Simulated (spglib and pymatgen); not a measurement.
## Ba3NaN: a form to analyse

Consider the following.

```yaml
crystal:
  lattice:
    - [8.54339, 0.00000, 0.00000]
    - [-4.27170, 7.39879, 0.00000]
    - [0.00000, 0.00000, 6.98640]
  atoms:
    - { symbol: Na, position: [0.33333, 0.66667, 0.25000] }
    - { symbol: Na, position: [0.66667, 0.33333, 0.75000] }
    - { symbol: Ba, position: [0.71338, 0.85669, 0.75000] }
    - { symbol: Ba, position: [0.28662, 0.14331, 0.25000] }
    - { symbol: Ba, position: [0.85669, 0.71338, 0.25000] }
    - { symbol: Ba, position: [0.14331, 0.28662, 0.75000] }
    - { symbol: Ba, position: [0.14331, 0.85669, 0.75000] }
    - { symbol: Ba, position: [0.85669, 0.14331, 0.25000] }
    - { symbol: N, position: [0.00000, 0.00000, 0.00000] }
    - { symbol: N, position: [0.00000, 0.00000, 0.50000] }
```

Reduce this cell to its standard setting and name the space group.

Hexagonal, point group 6/mmm, Pearson symbol hP10; the primitive cell holds 10 atoms. Sites, in one of the equivalent choices of origin:

Space group P6₃/mmc (No. 194); a = b = 8.543 Å, c = 6.986 Å, α = β = 90.00°, γ = 120.00°

| atom | site | symmetry | x | y | z |
|---|---|---|---|---|---|
| Na | 2c | -6m2 | 0.3333 | 0.6667 | 0.2500 |
| Ba | 6h | mm2 | 0.2866 | 0.1433 | 0.2500 |
| N | 2a | -3m. | 0.0000 | 0.0000 | 0.0000 |

Structure: Materials Project mp-8868, relaxed with DFT. Worked out with spglib and pymatgen to 0.01 Å.
